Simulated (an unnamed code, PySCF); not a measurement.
C-H bond dissociation enthalpy, 298 K: 8 cases among organics with sulfur, in kcal/mol. Geometries: B3LYP-D3(BJ)/def2-TZVP minima from the unnamed code, one conformer each, not searched for the lowest. Frequencies are from the unnamed code or PySCF. Valence correlation only, unless marked. UHF or UKS for open shells. No spin-orbit coupling. Non-relativistic. Rows marked 298 K are enthalpies with B3LYP-D3(BJ) harmonic zero-point and thermal terms. The column to compare with is coupled cluster with the unnamed code, a level with limits of its own, on species with small T1 and stable references: RI-MP2/CBS(cc-pV(T+d)Z,cc-pV(Q+d)Z)+[CCSD(T)-MP2]/cc-pV(T+d)Z. Basis-set limits of correlation are two-point, X^-3; Hartree-Fock from the larger set. [CCSD(T)-MP2]/basis is that difference in the basis named.

The cases are all of a share (8 cases) of this class's members that had been run, up to Cl and in the lowest spin state found, with this coupled-cluster level, T1 under 0.025 (0.045 for open shells), stable and nearly pure references and no caution of the program. Left out: atoms, ions and triplets as subjects, saddle points, species that the lists mark as multireference, runs with a caution of the program, species without sound frequencies.

```json
[
 {"species (SMILES)": "CCCCCSC, to CC[CH]CCSC + H atom", "coupled cluster": "100.3"},
 {"species (SMILES)": "CCCCCSC, to C[CH]CCCSC + H atom", "coupled cluster": "99.8"},
 {"species (SMILES)": "CCCCCSC, to [CH2]SCCCCC + H atom", "coupled cluster": "94.3"},
 {"species (SMILES)": "SC1CCCCC1, to SC1C[CH]CCC1 + H atom", "coupled cluster": "99.7"},
 {"species (SMILES)": "SC1CCCCC1, to SC1[CH]CCCC1 + H atom", "coupled cluster": "104.5"},
 {"species (SMILES)": "CCCCCSC, to CCCC[CH]SC + H atom", "coupled cluster": "94.4"},
 {"species (SMILES)": "CCCCCSC, to CCC[CH]CSC + H atom", "coupled cluster": "99.0"},
 {"species (SMILES)": "CCCCCSC, to [CH2]CCCCSC + H atom", "coupled cluster": "102.4"}
]
```

### Question
How does PBE/def2-TZVPD (unnamed code) fare on this set: sign, size and spread of its differences?

### Answer
PBE lies above in 0 of 8 cases and within 1 kcal/mol in 0; its mean signed difference is -6.60, the median -6.50, the mean absolute difference 6.60, and the range -7.9 to -4.9 kcal/mol.
```csv
species (SMILES),difference of PBE/def2-TZVPD (unnamed code)
"CCCCCSC, to CC[CH]CCSC + H atom",-6.4
"CCCCCSC, to C[CH]CCCSC + H atom",-6.4
"CCCCCSC, to [CH2]SCCCCC + H atom",-6.3
"SC1CCCCC1, to SC1C[CH]CCC1 + H atom",-6.6
"SC1CCCCC1, to SC1[CH]CCCC1 + H atom",-7.9
"CCCCCSC, to CCCC[CH]SC + H atom",-7.3
"CCCCCSC, to CCC[CH]CSC + H atom",-7.0
"CCCCCSC, to [CH2]CCCCSC + H atom",-4.9
```
